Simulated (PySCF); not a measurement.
Gas-phase reaction: 2 AlCl₃ + 3 F₂ + 2 CF ⇌ 2 AlCl₂F + 2 CClF₃

Computed with PySCF and rigid-rotor harmonic-oscillator thermochemistry at 1 bar. The comparison is the NASA 1993 polynomial table, which mixes measured and estimated data. After a fit of one offset per element over all species, the range-separated, M06-2X, PBE0/def2-QZVP and CCSD(T)/def2-TZVPP enthalpies, where run, lie to one side of the table for CF (-15 kJ/mol): a fault of the table's entry, another state or a shared error of the levels is possible; this was not checked at source. † marks an energy on the PBE0/def2-TZVP geometry and frequencies. Open shells (unrestricted): CF (multiplicity 2); the rest are closed-shell singlets. Spin-orbit splitting is ignored; it lowers the true energy and changes the entropy of CF. The table's entry may be an old estimate for AlCl₃, CF, AlCl₂F, CClF₃ (not checked at source).

PBE0/def2-SVP† gives ΔH°(298 K) = -2396.5 kJ.

Q: What does PBE/def2-TZVP† give, and where does the table lie?

A: PBE/def2-TZVP†: -2274.0 kJ. Table: -2338.7 kJ.
